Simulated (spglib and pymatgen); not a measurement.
Sm3Ru in Pnma

Space group Pnma (No. 62); a = 7.3416 Å, b = 9.5051 Å, c = 6.4597 Å, α = β = γ = 90.00°

| atom | site | symmetry | x | y | z |
|---|---|---|---|---|---|
| Sm | 8d | 1 | 0.1752 | 0.5674 | 0.1730 |
| Sm | 4c | .m. | 0.4548 | 0.2500 | 0.1391 |
| Ru | 4c | .m. | 0.1122 | 0.2500 | 0.9600 |

The cell is strained by +3 % along [110]; perpendicular directions and fractional coordinates are kept.

Problem. What space group results, and how do the sites split?

Solution. Monoclinic, point group 2/m (order 4, from 8), Pearson symbol mP16. Sites in one of the equivalent settings:

Space group P2₁/c (No. 14); a = 9.6846 Å, b = 6.4597 Å, c = 7.4246 Å, α = γ = 90.00°, β = 91.64°

```tsv
atom	site	symmetry	x	y	z
Sm	4e	1	0.4326	0.1730	0.1752
Sm	4e	1	0.0674	0.1730	0.1752
Sm	4e	1	0.2500	0.6391	0.0452
Ru	4e	1	0.2500	0.4600	0.3878
```

Coordinates from mp-1188125 of the Materials Project (computed, not measured). Analysis: spglib and pymatgen, 0.01 Å.
